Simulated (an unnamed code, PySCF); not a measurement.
Pair of molecules: PH3 (SMILES P) (first 4 atoms) with CH3NO (SMILES NC=O); geometry from B3LYP-D3(BJ)/def2-TZVP.
(charge 0, multiplicity 1):
```xyz
10

P      0.164     0.565    -0.263
H      1.440     0.926    -0.759
H      0.149    -0.699    -0.899
H     -0.547     1.218    -1.298
N     -0.512     0.690     3.375
C      0.259    -0.171     4.077
O      0.222    -0.326     5.278
H     -1.182     1.261     3.865
H     -0.428     0.764     2.372
H      0.949    -0.739     3.426
```

Counterpoise-corrected where a basis set is named; no monomer relaxation. Rows marked so take none.

Correlated levels freeze the cores. Rows in 6-31G* carry no dispersion term and start afresh at each structure (6-31G* with six Cartesian d functions).

The values were computed with the unnamed code; PySCF for 6-31G* rows, the dispersion terms. Values without a source in brackets are computed.

Problem. What is the computed interaction energy (BP86/6-31G* (no counterpoise))?

Solution. -99 meV

Problem. Predict the interaction energy from B2PLYP-D3(BJ)/def2-TZVPPD.

Solution. -120 meV

Problem. Give the interaction energy at the level CCSD/aug-cc-pV(D+d)Z.

Solution. -86 meV
